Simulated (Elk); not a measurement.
**Several settings converged on ZrC (I4mm, 2 atoms in the cell)**

```
ZrC
1.0
    0.00000     2.35705     2.35705
    2.35705     0.00000     2.35705
    2.35705     2.35705     0.00000
Zr C
1 1
Direct
  0.01061   0.01061   0.98939
  0.50000   0.50000   0.50000
```

Base method: PBE, all-electron FP-LAPW, Elk's shipped species files, default APW+lo basis (Elk).

Base settings: xctype = 20; swidth = 0.00367493 Ha; ngridk = 4 4 4; rmtscf = 0.93; maxscl = 100.

**The setting gmaxvr**

The mesh stays at the base's, so the ladder's end is converged at best in this setting alone.

```csv
gmaxvr,free energy less the last step's (meV/atom)
8 1/bohr,-14.82
10 1/bohr,-1.15
12 1/bohr,-1.29
14 1/bohr,-1.16
16 1/bohr,-0.75
20 1/bohr,-0.42
24 1/bohr,0.00
```

Coarsest gmaxvr that holds the free energy within 5 meV/atom of the last step, with all finer ones: 10 1/bohr; the step before is off by 15 meV/atom.

**The setting lmaxo**

The mesh stays at the base's, so the ladder's end is converged at best in this setting alone.

```tsv
lmaxo	free energy less the last step's (meV/atom)
3	36.12
4	5.52
5	3.48
7	-0.49
8	0.00
```

Coarsest lmaxo that holds the free energy within 2 meV/atom of the last step, with all finer ones: 7; the step before is off by 3.5 meV/atom.

On the base run: the starting cell has typed, rounded lattice constants, without a prior relaxation at this level. Its lattice was rescaled by up to half a per cent. One atom was moved a little off its site on purpose. Values depend on the basis (sphere radii, cutoffs, local orbitals), which need not be converged. Without a gap this mesh is coarse (it stands for a supercell whose shortest vector is 13 Å).
